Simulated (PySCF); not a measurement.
Gas-phase reaction: Al(OH)₃ + 2 F → AlF₂OH + H₂O₂

Method: PySCF energies plus ideal-gas RRHO corrections (1 bar). S°(298 K) at PBE0/def2-TZVP differs from the NASA 1993 table for H₂O₂ (-8 J/mol/K); whether the harmonic model or the table's entry is off was not settled. † marks an energy on the PBE0/def2-TZVP geometry and frequencies; other levels use their own. MP2 freezes the core. Open shells (unrestricted): F (multiplicity 2, electronic degeneracy 6); the rest are closed-shell singlets. Spin-orbit splitting is ignored; it lowers the true energy and changes the entropy of F. No R ln 2 is added for the mirror-image form of H₂O₂. Al(OH)₃, AlF₂OH: computed as isolated molecules; such fragments, hydroxides, amides, oligomers or adducts are transient or little studied in the gas. MP2 isn't extrapolated to the basis-set limit; its ΔH°(298 K) is -428.5 kJ in def2-SVP and -458.0 kJ in def2-TZVPP. The harmonic model lacks anharmonicity and excited electronic states, which grow with temperature; levels with a mode under 35 cm⁻¹ are left out. Internal rotation in H₂O₂ is treated as a harmonic vibration of one conformer, which makes the entropy rough.

```json
[
 {"level": "HF/def2-TZVP†", "ΔE electronic, kJ": "-172", "ΔH°(298 K), kJ": "-164", "ΔS°(298 K), J/K": "-99", "ΔG°(800 K), kJ": "-79"},
 {"level": "M06-2X/def2-TZVP†", "ΔE electronic, kJ": "-432", "ΔH°(298 K), kJ": "-425", "ΔS°(298 K), J/K": "-99", "ΔG°(800 K), kJ": "-340"},
 {"level": "MP2/def2-TZVPP†", "ΔE electronic, kJ": "-465", "ΔH°(298 K), kJ": "-458", "ΔS°(298 K), J/K": "-99", "ΔG°(800 K), kJ": "-373"},
 {"level": "PBE/def2-TZVP†", "ΔE electronic, kJ": "-497", "ΔH°(298 K), kJ": "-490", "ΔS°(298 K), J/K": "-99", "ΔG°(800 K), kJ": "-405"},
 {"level": "PBE0/def2-SVP†", "ΔE electronic, kJ": "-437", "ΔH°(298 K), kJ": "-430", "ΔS°(298 K), J/K": "-99", "ΔG°(800 K), kJ": "-344"},
 {"level": "PBE0/def2-TZVP", "ΔE electronic, kJ": "-436", "ΔH°(298 K), kJ": "-429", "ΔS°(298 K), J/K": "-99", "ΔG°(800 K), kJ": "-344"},
 {"level": "ωB97M-V/def2-TZVP†", "ΔE electronic, kJ": "-445", "ΔH°(298 K), kJ": "-438", "ΔS°(298 K), J/K": "-99", "ΔG°(800 K), kJ": "-353"},
 {"level": "ωB97X-V/def2-TZVP†", "ΔE electronic, kJ": "-447", "ΔH°(298 K), kJ": "-439", "ΔS°(298 K), J/K": "-99", "ΔG°(800 K), kJ": "-354"}
]
```
ΔH° is lowest at PBE/def2-TZVP† and highest at HF/def2-TZVP†. No reference value is set beside these.
